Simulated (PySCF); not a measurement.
Gas-phase reaction: 2 InCl3.NH3 ⇌ 2 InCl + 2 NH2 + 2 Cl2 + H2

Computed with PySCF and rigid-rotor harmonic-oscillator thermochemistry at 1 bar. † marks an energy on the PBE0/def2-TZVP geometry and frequencies. MP2 and CCSD(T) freeze the core. Open shells (unrestricted): NH2 (multiplicity 2); the rest are closed-shell singlets. In: scalar-relativistic def2 core potential, no spin-orbit coupling. Adducts (InCl3.NH3) have no counterpoise correction, and HF, PBE, BLYP, B3LYP and PBE0 lack dispersion. InCl3.NH3: computed as isolated molecules; such fragments, hydroxides, amides, oligomers or adducts are transient or little studied in the gas. MP2 isn't extrapolated to the basis-set limit. CCSD(T) isn't extrapolated to the basis-set limit.

| level | ΔH°(298 K), kJ |
|---|---|
| CCSD(T)/def2-SVP† | ___ |
| HF/def2-TZVP† | ___ |
| M06-2X/def2-TZVP† | 1346 |
| MP2/def2-SVP† | 1469 |
| MP2/def2-TZVPP† | ___ |
| PBE/def2-TZVP† | 1194 |
| PBE0/def2-QZVP† | ___ |
| r2SCAN/def2-TZVP† | 1281 |

**Question.** Complete the blanks.

**Answer.** 
- CCSD(T)/def2-SVP†, ΔH°(298 K), kJ: 1363
- HF/def2-TZVP†, ΔH°(298 K), kJ: 1168
- MP2/def2-TZVPP†, ΔH°(298 K), kJ: 1362
- PBE0/def2-QZVP†, ΔH°(298 K), kJ: 1251
